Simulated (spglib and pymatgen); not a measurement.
Space group I4 (No. 79); a = b = 6.458 Å, c = 4.200 Å, α = β = γ = 90.00°

```tsv
atom	site	symmetry	x	y	z
Li	8c	1	0.4018	0.1872	0.0020
Mo	2a	4..	0.0000	0.0000	0.0496
O	8c	1	0.4114	0.2254	0.4857
O	2a	4..	0.0000	0.0000	0.4815
```

All O atoms are moved by 0.15 Å along [100], the rest is kept.

**Question.** What space group results, and how do the sites split?

**Answer.** Triclinic, point group 1 (order 1, from 4), Pearson symbol aP10. Sites in one of the equivalent settings:

Space group P1 (No. 1); a = 4.1996 Å, b = c = 5.0262 Å, α = 79.95°, β = γ = 65.31°

| atom | site | symmetry | x | y | z |
|---|---|---|---|---|---|
| Li | 1a | 1 | 0.1892 | 0.4110 | 0.2146 |
| Li | 1a | 1 | 0.4038 | 0.7854 | 0.4110 |
| Li | 1a | 1 | 0.8148 | 0.5890 | 0.7854 |
| Li | 1a | 1 | 0.6001 | 0.2146 | 0.5890 |
| Mo | 1a | 1 | 0.0496 | 0.0000 | 0.0000 |
| O | 1a | 1 | 0.7110 | 0.3865 | 0.1628 |
| O | 1a | 1 | 0.8970 | 0.8372 | 0.3400 |
| O | 1a | 1 | 0.2603 | 0.6600 | 0.7908 |
| O | 1a | 1 | 0.0743 | 0.2092 | 0.6135 |
| O | 1a | 1 | 0.4815 | 0.0232 | 0.9768 |

Coordinates from mp-675020 of the Materials Project (computed, not measured). Worked out with spglib and pymatgen to 0.01 Å.
